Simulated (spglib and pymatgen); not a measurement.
SrNdCoO$_{4}$: one structure

This cell was written in a non-standard basis with a shifted origin.

```cif
data_CoNdO4Sr
_chemical_formula_sum 'Co1 Nd1 O4 Sr1'
_space_group_name_H-M_alt 'P 1'
_space_group_IT_number 1
_cell_length_a 6.82020
_cell_length_b 5.40659
_cell_length_c 8.70323
_cell_angle_alpha 128.405
_cell_angle_beta 24.940
_cell_angle_gamma 113.351
loop_
_space_group_symop_operation_xyz
  'x, y, z'
loop_
_atom_site_label
_atom_site_type_symbol
_atom_site_fract_x
_atom_site_fract_y
_atom_site_fract_z
_atom_site_occupancy
Co1 Co 0.92586 0.89843 0.62470 1
Nd1 Nd 0.64340 0.25720 0.62470 1
O1 O 0.26882 0.06991 0.62470 1
O2 O 0.40596 0.88848 0.12470 1
O3 O 0.59622 0.73361 0.62470 1
O4 O 0.40596 0.38848 0.12470 1
Sr1 Sr 0.20750 0.53925 0.62470 1
```

Problem. Determine the space group and list the independent atoms.

Solution. Tetragonal, point group 4mm, Pearson symbol tI14; the primitive cell holds 7 atoms. Sites, in one of the equivalent choices of origin:

Space group I4mm (No. 107); a = b = 3.8230 Å, c = 12.5231 Å, α = β = γ = 90.00°

```
atom  site  symmetry       x       y       z
----  ----  --------  ------  ------  ------
Sr      2a       4mm  0.0000  0.0000  0.6428
Nd      2a       4mm  0.0000  0.0000  0.3607
Co      2a       4mm  0.0000  0.0000  0.0019
O       2a       4mm  0.0000  0.0000  0.8371
O       2a       4mm  0.0000  0.0000  0.1734
O       4b      2mm.  0.0000  0.5000  0.4920
```

Structure: Materials Project mp-1218151, relaxed with DFT. Worked out with spglib and pymatgen to 0.01 Å.
